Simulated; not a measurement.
# Mg on Pt(111): change of the work function, part 3 of 4

How does Mg on the fcc site change the work function of Pt(111) as the layer fills?

Plane-wave DFT, PBE, built-in PAW.

So far, work function, upper face (eV): step 2 (the clean slab) 5.70; step 3 (37 atoms, coverage 0.111 ML, cell 3x3) 3.80.

## Step 4: The covered slab, k-mesh 6×6×1, coverage 0.25 ML

System of this step: Mg/Pt(111). The cell holds 17 atoms: 16 Pt and 1 Mg. Cell: a = 5.544 Å, b = 5.544 Å, c = 27.268 Å, α = 90.0°, β = 90.0°, γ = 60.0°. Vacuum lies along c.

Another coverage, to see how the dipoles act on each other as their distance changes.

The input, input.yaml:

```yaml
crystal:
  lattice:
    - [5.5437171645, 1.0e-10, 0.0]
    - [2.7718585822, 4.8009998959, 0.0]
    - [0.0, 0.0, 27.2675080478]
  atoms:
    - { symbol: Pt, position: [0.0, 0.0, 0.3300631647] }
    - { symbol: Pt, position: [0.1666666667, 0.1666666667, 0.4130635273] }
    - { symbol: Pt, position: [0.3333333333, 0.3333333333, 0.4976608983] }
    - { symbol: Pt, position: [0.0, 0.0, 0.5833130562] }
    - { symbol: Pt, position: [0.0, 0.5, 0.3300631647] }
    - { symbol: Pt, position: [0.1666666667, 0.6666666667, 0.4130635273] }
    - { symbol: Pt, position: [0.3333333333, 0.8333333333, 0.4976608983] }
    - { symbol: Pt, position: [0.0, 0.5, 0.5833130562] }
    - { symbol: Pt, position: [0.5, 0.0, 0.3300631647] }
    - { symbol: Pt, position: [0.6666666667, 0.1666666667, 0.4130635273] }
    - { symbol: Pt, position: [0.8333333333, 0.3333333333, 0.4976608983] }
    - { symbol: Pt, position: [0.5, 0.0, 0.5833130562] }
    - { symbol: Pt, position: [0.5, 0.5, 0.3300631647] }
    - { symbol: Pt, position: [0.6666666667, 0.6666666667, 0.4130635273] }
    - { symbol: Pt, position: [0.8333333333, 0.8333333333, 0.4976608983] }
    - { symbol: Pt, position: [0.5, 0.5, 0.5833130562] }
    - { symbol: Mg, position: [0.1666666667, 0.1666666667, 0.6699368353] }
kpoints:
  mp_grid: { grid: [6, 6, 1] }
hamiltonian:
  xc: pbe
scf:
  occupations: { method: fermi_dirac, width: 0.1 }
  convergence: { dr2_threshold: 1.0e-08 }
efield:
  axis: 3
  dipole_correction: true
  ramp_position: 0.97
  ramp_width: 0.06
relax:
  f_tol: 0.02
  max_steps: 60
  constraints: [{ sites: [0, 1, 4, 5, 8, 9, 12, 13] }]
output:
  dos: { projected: true, e_range: [-8, 4] }
  write_potential: true
  write_density: true
  volumetric_format: npy
  elf: true
```

Launch:

```
$ dft run input.yaml --threads 4 --pin off --max-ram 16384MiB --backend cpu --events-out ev --progress --plain --runs-dir out
```

Numbers of over 12 decimals in the logs are rounded to 6 here.

Output:

```text
[...]
Crystal: 17 atoms, lattice volume = 725.735 Å³
Basis set: ecut = 420 eV, 14239 PW (Γ), exchange–correlation on 80×80×384 points (8 copies of the dense FFT grid, shifted against one another)
Bands: 179, of which v1, the nominal top of the filled ones, is band 149 counted from 1 (148 counted from 0)
Symmetry: 6 space group operations
[...]
k-points: 7 of 36 (time reversal used)
[...]
SCF iter   1: F=—  HF=-202288.685209 eV  |F-HF|=—  |Δ(HF+E_count)|=         —  Δρ=7.66e-3  dr2=5.42e0  ethr=1.77e-3  p=0.342 e·Å  D=8.53e-2 V/Å  ΔV_dip=-2.33 eV  dr2_dipole=6.42e-1  V_vac-E_F(+/−)=2.86/5.19 eV  ⟨swp⟩=7.6  Hψ=5162  notcnv=0  defer=57
[...]
SCF iter  13: F=-202288.592132 eV  HF=-202288.592132 eV  |F-HF|=1.28e-9  |Δ(HF+E_count)|=   1.04e-8  Δρ=6.02e-7  dr2=8.53e-9  ethr=3.36e-12  p=0.361 e·Å  D=8.99e-2 V/Å  ΔV_dip=-2.45 eV  dr2_dipole=5.07e-10  V_vac-E_F(+/−)=3.22/5.67 eV  ⟨swp⟩=14.6  Hψ=9474  notcnv=0
SCF 1 converged in 13 iterations: F = -202288.592132 eV  dr2 = 8.53e-9
[...]
relax step   1: F+E_penalty+E_count = -202288.59213198 eV  Δ(F+E_penalty+E_count) = +0.000e0 eV  max|allowed force component| = 1.509e0 eV/Å  Δτ_max = 0.0000 Å  (13 SCF iters, accepted)
[...]
SCF iter  11: F=-202288.893394 eV  HF=-202288.893394 eV  |F-HF|=1.00e-8  |Δ(HF+E_count)|=   4.83e-8  Δρ=7.35e-7  dr2=9.69e-9  ethr=3.36e-12  p=0.397 e·Å  D=9.90e-2 V/Å  ΔV_dip=-2.70 eV  dr2_dipole=2.46e-13  V_vac-E_F(+/−)=2.97/5.67 eV  ⟨swp⟩=15.3  Hψ=9289  notcnv=0
SCF 2 converged in 11 iterations: F = -202288.893394 eV  dr2 = 9.69e-9
relax step   2: F+E_penalty+E_count = -202288.89339445 eV  Δ(F+E_penalty+E_count) = -3.013e-1 eV  max|allowed force component| = 7.518e-1 eV/Å  Δτ_max = 0.1955 Å  (11 SCF iters, accepted)
SCF iter   1: F=—  HF=-202288.927172 eV  |F-HF|=—  |Δ(HF+E_count)|=         —  Δρ=2.69e-3  dr2=1.09e-1  ethr=8.13e-4  p=0.397 e·Å  D=9.90e-2 V/Å  ΔV_dip=-2.70 eV  dr2_dipole=1.22e-2  V_vac-E_F(+/−)=2.98/5.68 eV  ⟨swp⟩=5.3  Hψ=3048  notcnv=0  defer=79
[...]
SCF iter  12: F=-202288.917275 eV  HF=-202288.917275 eV  |F-HF|=2.82e-9  |Δ(HF+E_count)|=   1.08e-8  Δρ=6.49e-7  dr2=8.39e-9  ethr=3.36e-12  p=0.415 e·Å  D=1.03e-1 V/Å  ΔV_dip=-2.82 eV  dr2_dipole=2.63e-10  V_vac-E_F(+/−)=2.86/5.68 eV  ⟨swp⟩=14.6  Hψ=8946  notcnv=0
SCF 3 converged in 12 iterations: F = -202288.917275 eV  dr2 = 8.39e-9
relax step   3: F+E_penalty+E_count = -202288.91727491 eV  Δ(F+E_penalty+E_count) = -2.388e-2 eV  max|allowed force component| = 6.516e-1 eV/Å  Δτ_max = 0.1972 Å  (12 SCF iters, accepted)
[...]
relax step   4: F+E_penalty+E_count = -202288.94303111 eV  Δ(F+E_penalty+E_count) = -2.576e-2 eV  max|allowed force component| = 8.839e-2 eV/Å  Δτ_max = 0.0800 Å  (11 SCF iters, accepted)
SCF iter   1: F=—  HF=-202288.943031 eV  |F-HF|=—  |Δ(HF+E_count)|=         —  Δρ=3.05e-4  dr2=1.87e-3  ethr=2.81e-6  p=0.409 e·Å  D=1.02e-1 V/Å  ΔV_dip=-2.78 eV  dr2_dipole=7.88e-4  V_vac-E_F(+/−)=2.90/5.67 eV  ⟨swp⟩=2.9  Hψ=2420  notcnv=0  defer=74
[...]
SCF iter   9: F=-202288.944024 eV  HF=-202288.944024 eV  |F-HF|=3.67e-9  |Δ(HF+E_count)|=   3.75e-9  Δρ=3.19e-7  dr2=1.96e-9  ethr=3.36e-12  p=0.410 e·Å  D=1.02e-1 V/Å  ΔV_dip=-2.79 eV  dr2_dipole=3.00e-11  V_vac-E_F(+/−)=2.89/5.67 eV  ⟨swp⟩=8.9  Hψ=7218  notcnv=0
SCF 5 converged in 9 iterations: F = -202288.944024 eV  dr2 = 1.96e-9
relax step   5: F+E_penalty+E_count = -202288.94402437 eV  Δ(F+E_penalty+E_count) = -9.933e-4 eV  max|allowed force component| = 5.666e-3 eV/Å  Δτ_max = 0.0149 Å  (9 SCF iters, accepted)
[...]
SCF converged after 9 iterations
Free energy (F): -202288.944024 eV
[...]
Internal energy: -202288.102457 eV  (E = F + TS)
E sigma→0 (E₀):  -202288.523241 eV
Entropy (-TS):   -0.841567 eV (-49.504 meV/atom)
Fermi energy:    5.187330 eV
Dipole field:    D = 0.102161 V/Å  (p = 0.409733 e·Å, saw-weighted, corrected)
Work function:   Φ+ = 2.8890 eV   Φ− = 5.6747 eV
[...]
--- Forces (eV/Å), atoms counted from 1 ---
  atom   1  Pt     0.01461663     0.00843891    -0.48473752
  atom   2  Pt     0.00000000    -0.00000000     0.61200810
  atom   3  Pt     0.00137422     0.00079340    -0.00090427
  atom   4  Pt     0.00490690     0.00283300     0.00073677
  atom   5  Pt     0.00000000    -0.01687783    -0.48473752
  atom   6  Pt     0.03878866    -0.02239464     0.44916995
  atom   7  Pt     0.00000000    -0.00158681    -0.00090427
  atom   8  Pt     0.00000000    -0.00566600     0.00073677
  atom   9  Pt    -0.01461663     0.00843891    -0.48473752
  atom  10  Pt    -0.00000000     0.04478929     0.44916995
  atom  11  Pt    -0.00137422     0.00079340    -0.00090427
  atom  12  Pt    -0.00490690     0.00283300     0.00073677
  atom  13  Pt    -0.00000000     0.00000000    -0.50040501
  atom  14  Pt    -0.03878866    -0.02239464     0.44916995
  atom  15  Pt     0.00000000     0.00000000    -0.00550079
  atom  16  Pt     0.00000000     0.00000000     0.00041054
  atom  17  Mg     0.00000000     0.00000000     0.00069509
  max |Σ_I F_I| component: 2.72e-6 eV/Å
--- Band table (eV; the first three rows and the last of 7) ---
  k-point 0: bands = [... 145 lower, 5.5363, 5.5363, 5.7391, 5.7553, 5.7553, 5.7888, 5.7888, 5.7929, ... 26 higher]
  k-point 1: bands = [... 145 lower, 5.1353, 5.2751, 5.2942, 5.3006, 5.4475, 5.4924, 5.4947, 5.5186, ... 26 higher]
  k-point 2: bands = [... 145 lower, 4.7598, 4.8008, 5.1403, 5.1498, 5.1611, 5.2206, 5.4514, 5.4780, ... 26 higher]
  k-point 6: bands = [... 145 lower, 4.7682, 4.7798, 4.7909, 4.8107, 4.8609, 4.8885, 4.9107, 4.9370, ... 26 higher]
--- Relaxed structure (5 steps of the walk, 5 accepted, 0 SCFs on fresh bases) ---
  F+E_penalty+E_count = -202288.94402437 eV   max|allowed force component| = 5.666e-3 eV/Å
  atoms:
    - { symbol: Pt, position: [-1.7959490104491818e-17, -1.7959490104491818e-17, 0.3300631647] }
    - { symbol: Pt, position: [0.166667, 0.166667, 0.4130635273] }
    - { symbol: Pt, position: [0.333368, 0.333368, 0.498315] }
    - { symbol: Pt, position: [-0.00328633, -0.00328633, 0.585044] }
    - { symbol: Pt, position: [0.0, 0.500000, 0.3300631647] }
    - { symbol: Pt, position: [0.166667, 0.666667, 0.4130635273] }
    - { symbol: Pt, position: [0.333368, 0.833264, 0.498315] }
    - { symbol: Pt, position: [-0.00328633, 0.506573, 0.585044] }
    - { symbol: Pt, position: [0.500000, -1.7959490104895715e-17, 0.3300631647] }
    - { symbol: Pt, position: [0.666667, 0.166667, 0.4130635273] }
    - { symbol: Pt, position: [0.833264, 0.333368, 0.498315] }
    - { symbol: Pt, position: [0.506573, -0.00328633, 0.585044] }
    - { symbol: Pt, position: [0.500000, 0.500000, 0.3300631647] }
    - { symbol: Pt, position: [0.666667, 0.666667, 0.4130635273] }
    - { symbol: Pt, position: [0.833333, 0.833333, 0.497486] }
    - { symbol: Pt, position: [0.500000, 0.500000, 0.585286] }
    - { symbol: Mg, position: [0.166667, 0.166667, 0.657925] }
```

Wall time 2.9 min (4 threads of Arm Neoverse V1, shared host); peak memory 3.1 GiB; 12 min of CPU time.

Relaxation path:

```tsv
step	energy less that of the first step (eV)	largest force component (eV/Å)
1	0.0000	1.5093
2	-0.3013	0.7518
3	-0.3251	0.6516
4	-0.3509	0.0884
5	-0.3519	0.0057
```

Forces are held to the 6 operations that the run works with; a distortion that breaks them can't arise in this run.

The atoms that moved most (Å):

```tsv
atom	dx	dy	dz	length
Mg17	0.000	0.000	-0.328	0.328
Pt4	-0.027	-0.016	0.047	0.057
Pt12	0.027	-0.016	0.047	0.057
Pt8	0.000	0.032	0.047	0.057
Pt16	0.000	0.000	0.054	0.054
Pt7	0.000	0.000	0.018	0.018
Pt3	0.000	0.000	0.018	0.018
Pt11	0.000	0.000	0.018	0.018
```

Final coordinates:

```
Pt Mg
1.0
     5.54372    0.00000    0.00000
     2.77186    4.80100    0.00000
     0.00000    0.00000   27.26751
Pt Mg
16 1
Cartesian
  0.0000 0.0000 9.0000
  1.3859 0.8002 11.2632
  2.7721 1.6005 13.5878
  -0.0273 -0.0158 15.9527
  1.3859 2.4005 9.0000
  2.7719 3.2007 11.2632
  4.1578 4.0005 13.5878
  1.3859 2.4321 15.9527
  2.7719 0.0000 9.0000
  4.1578 0.8002 11.2632
  5.5434 1.6005 13.5878
  2.7992 -0.0158 15.9527
  4.1578 2.4005 9.0000
  5.5437 3.2007 11.2632
  6.9296 4.0008 13.5652
  4.1578 2.4005 15.9593
  1.3859 0.8002 17.9400
```

This step gave:

| Property | Result |
| --- | --- |
| energy at zero smearing | -202288.5232 eV |
| work function, upper face | 2.889 eV |
| work function, lower face | 5.675 eV |
| dipole along the normal | 0.4097 e·Å |
| step between the vacuum levels | -2.786 eV |

The density of states has structure finer than the step of the table below, so its rows give means over 0.25 eV, whole bins alone (the curve runs from -8 to 1.98 eV). Peaks (eV: height): -4.420: 40.5, -3.490: 42.5, -3.220: 41.8, -3.010: 54.0, -2.890: 65.3, -2.050: 50.1, -0.420: 54.0.

The density of states by energy, zero at the Fermi level; means over each step:

energy (eV), density of states (states/eV a cell) and a bar:
```
    -7.75        2.3 
    -7.50        2.3 
    -7.25        2.4 
    -7.00        3.7 #
    -6.75        7.7 ####
    -6.50       11.4 #######
    -6.25       13.9 #########
    -6.00       17.3 ############
    -5.75       26.7 ####################
    -5.50       22.2 ################
    -5.25       16.7 ############
    -5.00       15.4 ###########
    -4.75       17.8 #############
    -4.50       17.4 ############
    -4.25       22.3 ################
    -4.00       22.9 #################
    -3.75       26.9 ####################
    -3.50       31.6 ########################
    -3.25       34.1 ##########################
    -3.00       39.5 ##############################
    -2.75       25.3 ###################
    -2.50       16.4 ###########
    -2.25       25.6 ###################
    -2.00       27.0 ####################
    -1.75       19.2 ##############
    -1.50       25.1 ##################
    -1.25       30.0 ######################
    -1.00       26.1 ###################
    -0.75       19.4 ##############
    -0.50       29.6 ######################
    -0.25       30.0 ######################
     0.00       27.6 ####################
     0.25       17.6 ############
     0.50        7.4 ####
     0.75       10.6 #######
     1.00        3.1 #
     1.25        4.2 ##
     1.50        7.4 ####
     1.75        6.6 ####
```

Projected DOS per atom over height of the atomic layer and energy from the Fermi level. Layers: Pt4 Pt4 Pt4 Pt4 Mg from below.

Ten even steps from '0' (0.01 states/eV) to '9' (2.57 states/eV), each cell a mean:
```
11110
00000
11112
32222
67741
75560
64470
74570
63560
54461
74560
97790
66670
35650
44440
34430
46540
36530
14410
12110
00000
00000
```
Columns: height of the atomic layer (Å) from 9 to 17.9 (not evenly spaced); rows upwards: energy from the Fermi level (eV) from -7.96 to 1.95.

Electrostatic potential energy in the ca plane at fractional y = 0.167, with atoms of Pt and Mg within 0.2 Å of it. With pseudopotentials it is smooth inside the atoms' cores, unlike the true potential.

Ten even steps from '0' (-56 eV) to '9' (9 eV), each cell a mean:
```
45799988999854689975579999999999999999999999
55799988999854689975579999999999999999999999
77898754689877799987789999999999999999999999
89997300279998999999999999999999999999999999
99996100058999999999999999999999999999999999
99997100169999999999999999999999999999999999
88898521489988899988899999999999999999999999
56799877899865789976689999999999999999999999
44799999999854589874579999999999999999999999
66899877899865689986689988899999999999999999
88898522489988899998899864689999999999999999
99997100169999999999998610278999999999999999
99996100058999999999998500168999999999999999
88997300279998999999998732478999999999999999
77899755789877899987789877889999999999999999
```
Columns run along c (16.0 Å, from fractional 0.33 to 0.91 of the cell; values clipped at the 3rd and 97th percentile), rows up along a (5.5 Å). Atoms in or near the plane, at fractional coordinates: Pt at (0.41, 0.17), Pt at (0.41, 0.67), Mg at (0.66, 0.17).

ELF in the ca plane at fractional y = 0.167, with atoms of Pt and Mg within 0.2 Å of it. It is the smooth field of the valence electrons, not physical close to the nuclei.

Ten even steps from '0' (0.00) to '9' (0.87), each cell a mean:
```
44322233222344432334444432246775321000000000
44322233222344432334433444445432100000000000
33322344432233322233333322222110000000000000
32223577632222221223332211100000000000000000
32223677742222211123332110000000000000000000
32223677642222221123332211000000000000000000
33223466532223322223332222111000000000000000
44322233322344332234433333333321000000000000
44322233222345432334443443456654210000000000
44322233322344332233334311126887531000000000
32223466532233322223333123203898752100000000
32223677642222221122332143412799863100000000
32223677742222211123332243411799863100000000
32223577632222221222332134312899753100000000
33322344432233322233333211015898642000000000
```
Columns run along c (16.0 Å, from fractional 0.33 to 0.91 of the cell), rows up along a (5.5 Å). Atoms in or near the plane, at fractional coordinates: Pt at (0.41, 0.17), Pt at (0.41, 0.67), Mg at (0.66, 0.17).

Valence density in the ca plane at fractional y = 0.167, with atoms of Pt and Mg within 0.2 Å of it. It is the smooth field of the valence electrons, not physical close to the nuclei.

Ten steps, logarithmic in the rise over the least value, from '0' (0 e/Å³) to '9' (23 e/Å³), each cell a mean:
```
44321122111244421234432100000000000000000000
44321122211244421234431100000000000000000000
33212344321233321123321000000000000000000000
22113577631122211112211000000000000000000000
11113688742111111111110000000000000000000000
11113678642111111111111000000000000000000000
22212466521122211122221000000000000000000000
44321233211234321234431000000000000000000000
44321122111245421234432100000000000000000000
43221233211234321123321110000000000000000000
22212466531122211122221134200000000000000000
11113678642111111111111379610000000000000000
11113688742111110111111489720000000000000000
22113577631122111112211267410000000000000000
33212344321233221123321111000000000000000000
```
Columns run along c (16.0 Å, from fractional 0.33 to 0.91 of the cell), rows up along a (5.5 Å). Atoms in or near the plane, at fractional coordinates: Pt at (0.41, 0.17), Pt at (0.41, 0.67), Mg at (0.66, 0.17).

The relaxation took 5 steps and lowered the energy by 0.35 eV; the largest force on the free atoms ends at 0.0057 eV/Å.

By hand: a sheet of dipoles makes a step −p/(ε₀A) in the electron's potential. With e/ε₀ = 180.95 V·Å, p = 0.4097 e·Å and A = 26.62 Å², that is −180.95 × (0.4097) / 26.62 = -2.786 eV, and the two vacuum levels of the run differ by -2.786 eV.

The covered face has 2.89 eV, -2.81 eV against the clean one; the bare back face has moved by +0.00 eV, a measure of how thin the slab is.

## Step 5: The covered slab, k-mesh 6×6×1, coverage 0.5 ML

System of this step: Mg/Pt(111). The cell holds 18 atoms: 16 Pt and 2 Mg. Cell: a = 5.544 Å, b = 5.544 Å, c = 27.268 Å, α = 90.0°, β = 90.0°, γ = 60.0°. Vacuum lies along c.

Another coverage, to see how the dipoles act on each other as their distance changes.

input.yaml, as its differences from that of step 4:

```diff
@@ -23,2 +23,3 @@
     - { symbol: Mg, position: [0.1666666667, 0.1666666667, 0.6699368353] }
+    - { symbol: Mg, position: [0.6666666667, 0.1666666667, 0.6699368353] }
 kpoints:
```

Output:

```text
[...]
Crystal: 18 atoms, lattice volume = 725.735 Å³
Basis set: ecut = 420 eV, 14239 PW (Γ), exchange–correlation on 80×80×384 points (8 copies of the dense FFT grid, shifted against one another)
Bands: 185, of which v1, the nominal top of the filled ones, is band 154 counted from 1 (153 counted from 0)
Symmetry: 4 space group operations
[...]
- { symbol: Pt, position: [0.00103059, 0.497939, 0.586695] }
[...]
- { symbol: Pt, position: [0.5, 0.500000, 0.330063] }
    - { symbol: Pt, position: [0.666667, 0.666667, 0.413064] }
    - { symbol: Pt, position: [0.834048, 0.831904, 0.497831] }
    - { symbol: Pt, position: [0.501031, 0.497939, 0.586695] }
    - { symbol: Mg, position: [0.176779, 0.146442, 0.663079] }
    - { symbol: Mg, position: [0.676779, 0.146442, 0.663079] }
[key lines of the parts left out:]
SCF converged after 8 iterations
Free energy (F): -204213.474364 eV
Fermi energy:    5.248255 eV
Dipole field:    D = 0.072440 V/Å  (p = 0.290533 e·Å, saw-weighted, corrected)
Work function:   Φ+ = 3.7141 eV   Φ− = 5.6894 eV
```

Run time: 5.5 min. Hardware: 4 threads; peak memory 3.6 GiB; 21 min of CPU time.

(Continued in part 4 of 4.)

[Logs are printed without paths, hosts, clocks, repeated set-up lines and the standing remarks that a program may print on its own settings, such as how far it seeks lower states.]

[Hosts, paths, dates, database ids (printed as entryN), source tags and the programs' standing remarks are cut or masked in the printed files.]

[Maps of the electrostatic potential energy from the program leave out the sawtooth potential of an applied field or a dipole correction, so their vacuum need not be flat; planar profiles and work functions include it.]
